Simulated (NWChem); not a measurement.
|  | SMILES | formula | geometry optimised at |
|---|---|---|---|
| A | O=[CH][GeH]([Cl])[Cl] | CH2Cl2GeO | PBE-D3(BJ)/def2-SVP |
| B | CC#[N]->[CuH] | C2H4CuN | PBE0/def2-SVP |
| C | F[SiH](F)Br | SiHBrF2 | B3LYP/6-31G* (spherical d) |
| D | [NH2][Cr](=[O])(=[O])[F] | CrNH2O2F | PBE0/def2-SVP |

Problem. Rank by dipole moment, lowest first, as NWChem gives it at PBE0/6-31G*. Flexible species stand in one conformer each, which need not be the lowest.

Solution. A (0.65 D), C (1.30 D), D (3.75 D), B (8.25 D)
